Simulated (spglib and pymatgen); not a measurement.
# BaV$_{6}$O$_{11}$ structure problem

```cif
data_Ba2O22V12
_chemical_formula_sum 'Ba2 V12 O22'
_space_group_name_H-M_alt 'P63mc'
_space_group_IT_number 186
_space_group_name_Hall 'P 6c -2c'
_cell_length_a 5.93164
_cell_length_b 5.93164
_cell_length_c 13.59201
_cell_angle_alpha 90.000
_cell_angle_beta 90.000
_cell_angle_gamma 120.000
loop_
_atom_site_label
_atom_site_type_symbol
_atom_site_symmetry_multiplicity
_atom_site_Wyckoff_symbol
_atom_site_fract_x
_atom_site_fract_y
_atom_site_fract_z
_atom_site_occupancy
Ba1 Ba 2 b 0.33333 0.66667 0.25050 1
V1 V 6 c 0.50000 0.50000 0.00240 1
V2 V 2 b 0.66667 0.33333 0.25580 1
V3 V 2 a 0.00000 0.00000 0.35610 1
V4 V 2 a 0.00000 0.00000 0.14850 1
O1 O 6 c 0.17425 0.34850 0.42500 1
O2 O 6 c 0.17465 0.34930 0.07980 1
O3 O 6 c 0.29670 0.14835 0.25310 1
O4 O 2 b 0.66667 0.33333 0.41840 1
O5 O 2 b 0.66667 0.33333 0.08580 1
```

**Question.** Compute the powder pattern for Cu Kα radiation (λ = 1.54184 Å).

**Answer.** Simulated powder pattern, Cu Kα, λ = 1.54184 Å (kinematic, ideal powder, no thermal factors, no anomalous dispersion; the 30 strongest lines at most, above 1 %, up to 2θ = 90°):

```csv
2θ (°),d (Å),I/Imax (%),hkl
18.46,4.805,23,(1 0 -1 1)
26.23,3.398,39,(0004)+(1 0 -1 3)
30.13,2.966,50,(1 1 -2 0)
31.57,2.834,81,(1 0 -1 4)
32.95,2.718,100,(1 1 -2 2)
34.93,2.568,3.5,(2 0 -2 0)
35.57,2.524,4.4,(2 0 -2 1)
37.43,2.403,53,(2 0 -2 2)+(1 0 -1 5)
40.37,2.234,46,(2 0 -2 3)+(1 1 -2 4)
43.67,2.073,8.0,(1 0 -1 6)
50.71,1.800,10,(1 1 -2 6)
53.52,1.712,9.1,(3 0 -3 0)
53.97,1.699,64,(2 0 -2 6)+(0008)
54.43,1.686,39,(2 1 -3 4)
55.33,1.660,21,(3 0 -3 2)
62.65,1.483,38,(2 2 -4 0)
63.06,1.474,13,(1 1 -2 8)+(2 1 -3 6)
65.92,1.417,4.8,(2 0 -2 8)+(3 1 -4 1)
68.72,1.366,4.0,(3 0 -3 6)
69.11,1.359,12,(2 2 -4 4)+(3 1 -4 3)
71.85,1.314,14,(3 1 -4 4)+(1 0 -1 10)
72.62,1.302,5.6,(2 0 -2 9)
74.16,1.279,3.8,(2 1 -3 8)+(4 0 -4 1)
75.31,1.262,7.1,(4 0 -4 2)+(3 1 -4 5)
77.21,1.236,16,(1 1 -2 10)+(4 0 -4 3)
79.47,1.206,6.5,(3 0 -3 8)+(3 1 -4 6)
86.90,1.121,4.8,(4 1 -5 0)
87.27,1.117,23,(4 0 -4 6)+(2 2 -4 8)
87.64,1.113,7.3,(3 2 -5 4)+(2 1 -3 10)
88.38,1.106,11,(4 1 -5 2)
```

Coordinates from mp-1197031 of the Materials Project (computed, not measured). By spglib and pymatgen, symprec 0.01 Å.
